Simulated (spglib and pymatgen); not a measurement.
```
CELL_PARAMETERS angstrom
      7.39626     0.00000     0.00000
     -3.69813     6.40535     0.00000
      0.00000     0.00000     3.94068
ATOMIC_POSITIONS crystal
  Lu 0.40379 0.40379 0.50000
  Lu 0.00000 0.59621 0.50000
  Lu 0.59621 0.00000 0.50000
  Sn 0.73837 0.73837 0.00000
  Sn 0.00000 0.26163 0.00000
  Sn 0.26163 0.00000 0.00000
  Pt 0.66667 0.33333 0.00000
  Pt 0.33333 0.66667 0.00000
  Pt 0.00000 0.00000 0.50000
```

Problem. Give the reciprocal lattice vectors (with 2π) and the volume of the Brillouin zone.

Solution. rows in 1/Å:
```
0.8495  0.4905  0.0000
0.0000  0.9809  0.0000
0.0000  0.0000  1.5944
```

Zone volume 1.329 Å⁻³.

Problem. How many irreducible k-points remain of a Γ-centred 12×12×12 mesh, with time reversal?

Solution. 133 of 1728.

Problem. Give a standard band path and its points in this reciprocal basis.

Solution. This is not unique; one that fits is the path of Hinuma et al. (seekpath, lattice type hP2): Γ–M, M–K, K–Γ, Γ–A, A–L, L–H, H–A, L–M, H–K.

| point | k1 | k2 | k3 |
|---|---|---|---|
| Γ | 0.0000 | 0.0000 | 0.0000 |
| M | 0.5000 | 0.0000 | 0.0000 |
| K | 0.3333 | 0.3333 | 0.0000 |
| A | 0.0000 | 0.0000 | 0.5000 |
| L | 0.5000 | 0.0000 | 0.5000 |
| H | 0.3333 | 0.3333 | 0.5000 |

Coordinates from mp-1079727 of the Materials Project (computed, not measured). Worked out with spglib and pymatgen to 0.01 Å.
